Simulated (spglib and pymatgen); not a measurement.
**Cs5GeP3 structure problem**

An unreduced description of a crystal follows.

```xyz
36
Lattice="4.8357 -16.0500 -2.2800 -5.4510 0.9408 -2.3471 12.0871 17.7639 -5.5674" Properties=species:S:1:pos:R:3 pbc="T T T"
Cs     9.6785    14.9894    -6.1507
Cs     1.0988    -7.8299    -3.0636
Cs     1.0072   -12.3292    -4.6543
Cs     4.8160    -9.7557    -4.7764
Cs    15.1505     3.0830    -8.2477
Cs     8.3654     5.2777    -6.9938
Cs     9.4459    -1.7180    -4.6153
Cs     4.4773     3.0062    -6.5664
Cs     1.4856     9.2438    -4.8101
Cs     0.9082    -4.4485    -1.2654
Cs    -0.7341    -0.9342    -3.7346
Cs     4.6253    -6.3743    -2.9783
Cs     5.9991    -3.2350    -4.9105
Cs     3.2971     4.6202    -3.1785
Cs     8.2188    11.9920    -3.9622
Cs     2.6608     0.4767    -3.3615
Cs     7.8829     1.4943    -7.3899
Cs     6.0390    11.3067    -6.8662
Cs     4.7567     7.6177    -5.3670
Cs    11.8121     6.7947    -6.6987
Ge    11.6702     1.4354    -8.5173
Ge     6.1410     2.1243    -3.0919
Ge     8.4312    -5.9769    -3.9660
Ge     9.3800     9.5366    -7.6432
P      8.4275     8.6346    -5.7925
P      9.7424    11.7712    -7.5892
P     -0.2347     2.8460    -3.3791
P     10.9741    -0.5710    -7.7047
P     -2.1437    -9.4815    -3.8869
P      9.3837    -5.0749    -5.8166
P      2.4168    -3.7819    -4.5020
P     11.4763     3.3377    -7.3045
P      6.3349     0.2220    -4.3047
P     -4.3278    -0.0595    -2.7298
P      6.8372     4.1307    -3.9044
P      8.0688    -8.2115    -4.0200
```

Task: What is the symmetry of this crystal? Give space group, standard cell and sites.

Result: Orthorhombic, point group mmm, Pearson symbol oP36; the primitive cell holds 36 atoms. Sites, in one of the equivalent choices of origin:

Space group Pnma (No. 62); a = 14.3689 Å, b = 6.0090 Å, c = 15.8138 Å, α = β = γ = 90.00°

```tsv
atom	site	symmetry	x	y	z
Cs	4c	.m.	0.0615	0.2500	0.9509
Cs	4c	.m.	0.1174	0.2500	0.1880
Cs	4c	.m.	0.3532	0.2500	0.0489
Cs	4c	.m.	0.2264	0.7500	0.2936
Cs	4c	.m.	0.0459	0.2500	0.6494
Ge	4c	.m.	0.2606	0.2500	0.4358
P	4c	.m.	0.1047	0.2500	0.4132
P	4c	.m.	0.1932	0.7500	0.0727
P	4c	.m.	0.3652	0.2500	0.3279
```

The structure is the DFT-relaxed one (GGA, GGA+U or r2SCAN) of Materials Project entry mp-1202319. Analysis: spglib and pymatgen, 0.01 Å.
